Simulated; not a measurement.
System: SiBr3 (charge 0, doublet). It need not be the lowest isomer of its formula. 
Geometry from a B3LYP-D3(BJ)/def2-TZVP optimisation:
SMILES: Br[Si](Br)Br
```xyz
4

Si     0.0168    -0.0327     0.6426
Br     2.0884    -0.2923    -0.1553
Br    -0.7880     1.9619     0.0345
Br    -1.3071    -1.6565    -0.1362
```
Charge 0, spin multiplicity 2.

Total electronic energies in hartree. Cores are frozen in the correlated levels unless marked. UHF or UKS for open shells. No spin-orbit coupling. Frozen are the shells of the preceding noble gas and the d and f shells that filled before the atom's block. Non-relativistic. CBS(X,Y): correlation extrapolated as X^-3; Hartree-Fock from the larger set.

```json
[
 {"level": "HF/6-31G", "program": "unnamed code", "energy (Eh)": "-8005.10061"},
 {"level": "RI-HF/def2-QZVPPD", "program": "unnamed code", "energy (Eh)": "-8006.46265"},
 {"level": "BLYP-D4/def2-TZVPD", "program": "unnamed code + dftd4", "energy (Eh)": "-8012.16612"},
 {"level": "revPBE-D3(BJ)/def2-TZVPD", "program": "unnamed code + dftd3", "energy (Eh)": "-8011.36721"},
 {"level": "PBE0/STO-3G", "program": "unnamed code", "energy (Eh)": "-7923.47470"},
 {"level": "PBE0-D3(BJ)/def2-TZVPD", "program": "unnamed code + dftd3", "energy (Eh)": "-8011.07109"},
 {"level": "PBE0/def2-TZVP", "program": "unnamed code", "energy (Eh)": "-8011.06293"},
 {"level": "r2SCANh-D4/def2-TZVPD", "program": "unnamed code + dftd4", "energy (Eh)": "-8012.00846"},
 {"level": "HSE06/def2-TZVPD", "program": "unnamed code", "energy (Eh)": "-8011.07196"},
 {"level": "LC-wPBE/def2-TZVPD", "program": "unnamed code", "energy (Eh)": "-8010.90770"},
 {"level": "wB97M-V/def2-TZVPD", "program": "unnamed code", "energy (Eh)": "-8011.62753"},
 {"level": "B2GP-PLYP-D3(BJ)/def2-TZVPD", "program": "unnamed code + dftd3", "energy (Eh)": "-8010.23092"},
 {"level": "B2GP-PLYP/def2-TZVPD", "program": "unnamed code", "energy (Eh)": "-8010.22011"},
 {"level": "MP2/STO-3G", "program": "unnamed code", "energy (Eh)": "-7919.75506"},
 {"level": "MP2/def2-SVPD", "program": "unnamed code", "energy (Eh)": "-8005.71207"},
 {"level": "MP2/def2-TZVPPD", "program": "unnamed code", "energy (Eh)": "-8006.88137"},
 {"level": "MP2/def2-QZVPP", "program": "unnamed code", "energy (Eh)": "-8007.09634"},
 {"level": "MP2/CBS(def2-TZVPP,def2-QZVPP)", "program": "unnamed code", "energy (Eh)": "-8007.1416"},
 {"level": "RI-MP2/def2-QZVPP", "program": "unnamed code", "energy (Eh)": "-8007.09606"},
 {"level": "CCSD/def2-QZVPPD", "program": "unnamed code", "energy (Eh)": "-8007.13710"},
 {"level": "CCSD(T)/def2-TZVPP", "program": "unnamed code", "energy (Eh)": "-8006.94945"},
 {"level": "CCSD(T)/def2-QZVPP", "program": "unnamed code", "energy (Eh)": "-8007.16980"},
 {"level": "CCSD(T)/CBS(def2-TZVPPD,def2-QZVPPD)", "program": "unnamed code", "energy (Eh)": "-8007.2161"}
]
```

Totals of different functionals don't rank their quality; only differences between species are comparable.
